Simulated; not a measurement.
AlH2 (SMILES [AlH2]), charge 0, multiplicity 2, relaxed at each level with the program; harmonic frequencies from differences of analytic forces, average atomic masses, frozen cores. Open shells are unrestricted.

| level | Al1–H2 (Å) | Al1–H3 (Å) | H2–Al1–H3 (°) | dipole (D) |
|---|---|---|---|---|
| HF/def2-TZVPP | 1.5883 | 1.5883 | 118.4 | 0.49 |
| PBE/def2-TZVPP | 1.6137 | 1.6137 | 118.0 | 0.42 |
| r2SCAN/def2-TZVPP | 1.5996 | 1.5996 | 117.9 | 0.47 |
| B3LYP/def2-TZVPP | 1.5980 | 1.5980 | 118.0 | 0.50 |
| PBE0/def2-TZVPP | 1.6014 | 1.6014 | 118.1 | 0.43 |
| wB97X-V/def2-TZVPP | 1.5971 | 1.5971 | 118.1 | 0.43 |
| MP2/cc-pV(T+d)Z | 1.5876 | 1.5876 | 118.3 | 0.46 |
| CCSD(T)/cc-pV(D+d)Z | 1.5975 | 1.5975 | 118.5 | 0.47 |
| CCSD(T)/cc-pV(T+d)Z | 1.5964 | 1.5964 | 118.4 | 0.43 |

Measured: bond lengths of mixed type (r0, rs, rg or re) AlH 1.59 Å [NIST CCCBDB].
